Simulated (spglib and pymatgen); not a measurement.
**NdAsO4 in I4₁/a**

Space group I4₁/a, origin choice 1 (No. 88); a = b = 5.126 Å, c = 11.617 Å, α = β = γ = 90.00°

```tsv
atom	site	symmetry	x	y	z
Nd	4a	-4..	0.0000	0.0000	0.0000
As	4b	-4..	0.0000	0.0000	0.5000
O	16f	1	0.2539	0.3630	0.0778
```

Problem. List all atoms of the conventional cell.

Solution. 24 atoms, in fractional coordinates:

```csv
atom,x,y,z
Nd,0.0000,0.0000,0.0000
Nd,0.0000,0.5000,0.2500
Nd,0.5000,0.0000,0.7500
Nd,0.5000,0.5000,0.5000
As,0.0000,0.0000,0.5000
As,0.0000,0.5000,0.7500
As,0.5000,0.0000,0.2500
As,0.5000,0.5000,0.0000
O,0.1370,0.2539,0.8278
O,0.1370,0.7539,0.4222
O,0.2461,0.1370,0.5778
O,0.2461,0.6370,0.6722
O,0.2539,0.3630,0.0778
O,0.2539,0.8630,0.1722
O,0.3630,0.2461,0.3278
O,0.3630,0.7461,0.9222
O,0.6370,0.2539,0.9222
O,0.6370,0.7539,0.3278
O,0.7461,0.1370,0.1722
O,0.7461,0.6370,0.0778
O,0.7539,0.3630,0.6722
O,0.7539,0.8630,0.5778
O,0.8630,0.2461,0.4222
O,0.8630,0.7461,0.8278
```

Coordinates from mp-1095216 of the Materials Project (computed, not measured). Analysis: spglib and pymatgen, 0.01 Å.
